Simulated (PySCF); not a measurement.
Gas-phase reaction: 2 TaCl₃NH + 4 Cl = 2 TaCl₅ + N₂H₂

Computed with PySCF (xtb for GFN2) and rigid-rotor harmonic-oscillator thermochemistry at 1 bar. † marks an energy on the PBE0/def2-TZVP geometry and frequencies; other levels use their own. MP2 and CCSD(T) freeze the core. Open shells (unrestricted): Cl (multiplicity 2, electronic degeneracy 6); the rest are closed-shell singlets. GFN2 has no spin-polarisation term. Spin-orbit splitting is ignored; it lowers the true energy and changes the entropy of Cl. Ta: scalar-relativistic def2 core potential, no spin-orbit coupling. TaCl₃NH: computed as isolated molecules; such fragments, hydroxides, amides, oligomers or adducts are transient or little studied in the gas. MP2 isn't extrapolated to the basis-set limit; its ΔH°(298 K) is -717.2 kJ in def2-SVP and -808.3 kJ in def2-TZVPP. CCSD(T) isn't extrapolated to the basis-set limit. The harmonic model lacks anharmonicity and excited electronic states, which grow with temperature; levels with a mode under 35 cm⁻¹ are left out. Soft modes under 120 cm⁻¹ make the harmonic entropy rough for TaCl₃NH, TaCl₅.

ΔH° and ΔS° at 298 K: CCSD(T)/def2-SVP† -725 kJ, -378 J/K; GFN2-xTB -1084 kJ, -366 J/K; MP2/def2-SVP† -717 kJ, -378 J/K; MP2/def2-TZVPP† -808 kJ, -378 J/K; PBE0/def2-QZVP† -842 kJ, -378 J/K; PBE0/def2-SVP† -846 kJ, -378 J/K.

### Question
With the heat capacities included, give log10 K (1 bar) at 500, 600, 1400, 1600, 2000 K from CCSD(T)/def2-SVP†, GFN2-xTB, MP2/def2-SVP†, MP2/def2-TZVPP†, PBE0/def2-QZVP†, PBE0/def2-SVP†.

### Answer
```
T (K)  CCSD(T)/def2-SVP†  GFN2-xTB  MP2/def2-SVP†  MP2/def2-TZVPP†  PBE0/def2-QZVP†  PBE0/def2-SVP†
-----  -----------------  --------  -------------  ---------------  ---------------  --------------
500                 55.9      94.0           55.1             64.6             68.2            68.6
600                 43.3      75.1           42.6             50.5             53.4            53.8
1400                 6.9      21.0            6.6             10.0             11.2            11.4
1600                 3.5      15.9            3.2              6.2              7.3             7.4
2000                -1.3       8.8           -1.6              0.8              1.7             1.8
```
